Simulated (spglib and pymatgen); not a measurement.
## Tb2Al6Si4Au: one structure

Space group R-3m, hexagonal axes (No. 166); a = 4.183 Å, b = 4.183 Å, c = 50.519 Å, α = 90.00°, β = 90.00°, γ = 120.00°

```tsv
atom	site	symmetry	x	y	z
Tb	6c	3m	0.0000	0.0000	0.4341
Al	6c	3m	0.0000	0.0000	0.0512
Al	6c	3m	0.0000	0.0000	0.1852
Al	6c	3m	0.0000	0.0000	0.3174
Si	6c	3m	0.0000	0.0000	0.2664
Si	6c	3m	0.0000	0.0000	0.1353
Au	3a	-3m	0.0000	0.0000	0.0000
```

Task: Compute the powder pattern for Cu Kα radiation (λ = 1.54184 Å).

Result: Simulated powder pattern, Cu Kα, λ = 1.54184 Å (kinematic, ideal powder, no thermal factors, no anomalous dispersion; the 30 strongest lines at most, above 1 %, up to 2θ = 90°):

```
2θ (°)   d (Å)  I/Imax (%)          hkl
------  ------  ----------  -----------
5.25    16.840          34       (0003)
15.79    5.613          54       (0009)
21.10    4.210          12   (0 0 0 12)
24.83    3.586          41   (0 1 -1 2)
25.58    3.482          11   (1 0 -1 4)
26.13    3.410          31   (0 1 -1 5)
27.55    3.238         100   (1 0 -1 7)
28.40    3.142         9.5   (0 1 -1 8)
31.45    2.844         8.3  (0 1 -1 11)
35.10    2.557          29  (0 1 -1 14)
37.38    2.406          11   (0 0 0 21)
37.80    2.380          58  (1 0 -1 16)
42.16    2.144         6.7  (1 0 -1 19)
43.26    2.092          60   (1 1 -2 0)
46.32    1.960          23   (1 1 -2 9)
48.47    1.878          25  (0 1 -1 23)
48.61    1.873         8.3  (1 1 -2 12)
52.05    1.757          17   (0 2 -2 7)
54.73    1.677         8.5  (1 1 -2 18)
56.88    1.619         7.3  (2 0 -2 14)
58.47    1.578          18  (1 1 -2 21)
58.77    1.571          16  (0 2 -2 16)
66.96    1.397         9.4  (2 0 -2 23)
69.93    1.345          14   (2 1 -3 7)
71.99    1.312         9.4  (1 1 -2 30)
74.05    1.280         6.8  (1 2 -3 14)
74.23    1.278         8.4  (1 0 -1 37)
75.71    1.256          15  (2 1 -3 16)
79.35    1.208          10   (3 0 -3 0)
83.13    1.162          11  (1 2 -3 23)
```

Structure: Materials Project mp-11629, relaxed with DFT. Analysis: spglib and pymatgen, 0.01 Å.
